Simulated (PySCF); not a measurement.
p-xylylene (C8H8), SMILES C=c1ccc(=C)cc1. Atoms are numbered in the order given.

```xyz
16

C      0.0000     0.0000    -2.8056
C      0.0000     0.0000    -1.4492
C      0.0000     1.2405    -0.6758
C      0.0000     1.2405     0.6758
C      0.0000     0.0000     1.4492
C      0.0000     0.0000     2.8056
C      0.0000    -1.2405     0.6758
C      0.0000    -1.2405    -0.6758
H      0.0000     0.9341    -3.3725
H      0.0000    -0.9341    -3.3725
H      0.0000     2.1844    -1.2276
H      0.0000     2.1844     1.2276
H      0.0000    -0.9341     3.3725
H      0.0000     0.9341     3.3725
H      0.0000    -2.1844     1.2276
H      0.0000    -2.1844    -1.2276
```

Coordinates come from a B3LYP-D3(BJ)/def2-SVP optimisation.

These are PBE/def2-TZVP (PySCF) values and carry that method's errors.

Symmetry labels are those of the subgroup D2h that the program uses (full group D2h).

Problem. List the valence orbital energies around the gap with their symmetry. (An estimate is asked for; the answer gives what the named calculation found.)

Solution. 
| orbital | symmetry | energy (eV) |
|---|---|---|
| HOMO−7 | B1u | -9.95 |
| HOMO−6 | B3u | -9.35 |
| HOMO−5 | B2u | -9.02 |
| HOMO−4 | Ag | -8.96 |
| HOMO−3 | B3g | -7.79 |
| HOMO−2 | B2g | -7.59 |
| HOMO−1 | B1g | -6.59 |
| HOMO | B3u | -5.10 |
| LUMO | B2g | -2.64 |
| LUMO+1 | Au | -1.08 |
| LUMO+2 | B3u | 0.05 |
| LUMO+3 | Ag | 0.90 |
